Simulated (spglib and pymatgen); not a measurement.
Simulated powder pattern, Co Kα, λ = 1.79026 Å (kinematic, ideal powder, no thermal factors, no anomalous dispersion; the 14 strongest lines at most, above 1 %, up to 2θ = 90°):

| 2θ (°) | I/Imax (%) |
|---|---|
| 23.44 | 32 |
| 41.19 | 15 |
| 43.03 | 100 |
| 47.93 | 95 |
| 55.52 | 58 |
| 61.08 | 1.3 |
| 65.00 | 5.0 |
| 75.07 | 2.6 |
| 75.27 | 9.3 |
| 76.34 | 38 |
| 80.11 | 3.0 |
| 85.92 | 17 |
| 89.42 | 19 |
| 89.62 | 3.7 |

Problem. Pick the candidate that matches the pattern.
(A) Sm(CoGe)2, I4/mmm (No. 139), a = b = 3.9617 Å, c = 10.1680 Å, α = β = γ = 90.00°
(B) Sm2GaCo2, Immm (No. 71), a = 4.2880 Å, b = 5.0659 Å, c = 9.0229 Å, α = β = γ = 90.00°
(C) SmCo3B2, P6/mmm (No. 191), a = b = 5.0893 Å, c = 2.9317 Å, α = β = 90.00°, γ = 120.00°
(D) Sm(CoSi)2, I4/mmm (No. 139), a = b = 3.8931 Å, c = 9.8465 Å, α = β = γ = 90.00°

Solution. C, SmCo3B2, P6/mmm (No. 191), a = b = 5.0893 Å, c = 2.9317 Å, α = β = 90.00°, γ = 120.00°

Other candidates: Sm(CoSi)2, DFT-relaxed, Materials Project mp-15968; Sm(CoGe)2, DFT-relaxed, Materials Project mp-4334; Sm2GaCo2, DFT-relaxed, Materials Project mp-1207243.

The structure is the DFT-relaxed one (GGA, GGA+U or r2SCAN) of Materials Project entry mp-5410. By spglib and pymatgen, symprec 0.01 Å.
